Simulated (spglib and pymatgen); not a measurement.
CaIrO₃ in Cmcm

Space group Cmcm (No. 63); a = 3.182 Å, b = 9.798 Å, c = 7.327 Å, α = 90.00°, β = 90.00°, γ = 90.00°

| atom | site | symmetry | x | y | z |
|---|---|---|---|---|---|
| Ca | 4c | m2m | 0.0000 | 0.2517 | 0.2500 |
| Ir | 4b | 2/m.. | 0.0000 | 0.5000 | 0.0000 |
| O | 8f | m.. | 0.0000 | 0.1253 | 0.5514 |
| O | 4c | m2m | 0.0000 | 0.5798 | 0.2500 |

All O atoms are moved by 0.15 Å along [110], the rest is kept.

**Question.** What space group results, and how do the sites split?

**Answer.** Monoclinic, point group m (order 2, from 8), Pearson symbol mP10. Sites in one of the equivalent settings:

Space group Pm (No. 6); a = 3.182 Å, b = 7.327 Å, c = 5.151 Å, α = γ = 90.00°, β = 107.99°

| atom | site | symmetry | x | y | z |
|---|---|---|---|---|---|
| Ca | 1b | m | 0.7483 | 0.5000 | 0.4965 |
| Ca | 1a | m | 0.2517 | 0.0000 | 0.5035 |
| Ir | 2c | 1 | 0.5000 | 0.2500 | 0.0000 |
| O | 2c | 1 | 0.8747 | 0.1986 | 0.7785 |
| O | 2c | 1 | 0.1253 | 0.3014 | 0.2798 |
| O | 1b | m | 0.4202 | 0.5000 | 0.8696 |
| O | 1a | m | 0.5798 | 0.0000 | 0.1887 |

Structure: Materials Project mp-4243, relaxed with DFT. (spglib and pymatgen; tolerance 0.01 Å.)
